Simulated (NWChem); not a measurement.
```
             SMILES  formula       geometry optimised at
-  ----------------  -------  --------------------------
A        O(C)/C=C/F   C3H5FO               PBE0/def2-SVP
B  O[C@H]1C[C@@H]1F   C3H5FO               PBE0/def2-SVP
C            CC(B)C    C3H9B  B3LYP/6-31G* (spherical d)
D           FC1COC1   C3H5FO               PBE0/def2-SVP
```

Rank by dipole moment, lowest first, as NWChem gives it at B3LYP/def2-SVP. Flexible species stand in one conformer each, which need not be the lowest.

C (0.63 D), D (1.24 D), A (2.05 D), B (2.31 D)
